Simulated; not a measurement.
# Habitual settings against a tight run: SrCu₄As₂ (P1, 7 atoms in the cell)

Self-consistent single point.

```
Sr(Cu2As)2
1.0
    2.07843     1.19998     7.88018
   -2.07843     1.19998     7.88018
    0.00000    -2.39996     7.88018
Sr Cu As
1 4 2
Direct
  0.01336   0.99512   0.00391
  0.58044   0.54299   0.54776
  0.43716   0.45968   0.42311
  0.82600   0.87611   0.86562
  0.16325   0.13236   0.13014
  0.72211   0.75696   0.77389
  0.25768   0.23678   0.25557
```

Method of the run: PBEsol, PAW files made with PBE (plane waves).

Base settings: basis.ecutwfc = 420 eV; kpoints.mp_grid.grid = 5 5 5; kpoints.mp_grid.shift = 0.5 0.5 0.5; hamiltonian.xc = pbesol; hamiltonian.pseudopotentials = {kind: paw} (the program's default PAW files); scf.occupations.method = cold; scf.occupations.width = 0.272 eV.

Tight run (finer mesh or higher cutoff; not a proven limit): basis.ecutwfc: 420 eV → 590 eV; kpoints.mp_grid.grid: 5 5 5 → 7 7 7; scf.convergence.dr2_threshold: default (1e-07 eV) → 1e-09 eV. It gave Fermi level (on the code's own zero) 12.87 eV; pressure -2.10 GPa; largest force (vector length) 1.036 eV/Å.

Quick runs, as changes from the base:
- A: the base itself
- B: basis.ecutwfc: 420 eV → 250 eV; kpoints.mp_grid.grid: 5 5 5 → 6 6 6
- C: basis.ecutwfc: 420 eV → 335 eV; kpoints.mp_grid.grid: 5 5 5 → 2 2 2; scf.occupations.method: cold → fermi_dirac; scf.occupations.width: 0.272 eV → 0.5 eV; scf.convergence.dr2_threshold: default (1e-07 eV) → 0.0001 eV
- D: kpoints.mp_grid.grid: 5 5 5 → 4 4 4; scf.convergence.dr2_threshold: default (1e-07 eV) → 0.001 eV
- E: basis.ecutwfc: 420 eV → 210 eV; kpoints.mp_grid.grid: 5 5 5 → 2 2 2; scf.occupations.width: 0.272 eV → 0.2 eV

Energies are extrapolated to zero smearing width, which holds to low order in the width alone.

Dashes: time of C, E, under 30 s.

The count of work is k-points × plane waves × bands × iterations; it is no time. Core times come from one kind of shared machine and are given to one figure; runs under 30 s give none.

Pressures in the table are the program's without its Pulay estimate, at a fixed set of plane waves; the tight run's value above holds the estimate.

The starting cell comes from a database of computed structures (which also holds hypothetical and non-ambient phases and stackings), without a prior relaxation at this level. Its atoms were displaced at random from the sites of space group no. 166. Spin polarisation is off. In the base run, forces exceed 1 eV/Å. The run gives no clean gap (levels at the Fermi energy touch, overlap or are partly filled at this smearing), which alone does not show that the compound is a metal.

```tsv
run	energy less tight (meV/atom)	pressure less tight (GPa)	largest miss in a force vector (eV/Å)	count of work / tight	core time / tight (rough)
A	8.4	-0.26	0.075	0.17	0.2
B	1019.6	-64.79	0.275	0.12	0.2
C	237.3	0.15	0.632	0.0056	–
D	21.0	-0.20	0.163	0.055	0.1
E	5011.1	-232.92	1.060	0.0034	–
```

Among the runs at the tight run's level, the energy misses run from 8.4 to 5011.1 meV/atom.

Left out of this page: 1 run of the series outside the window shown, repeating another row's setting, or not comparable.

Keys are those of the program.
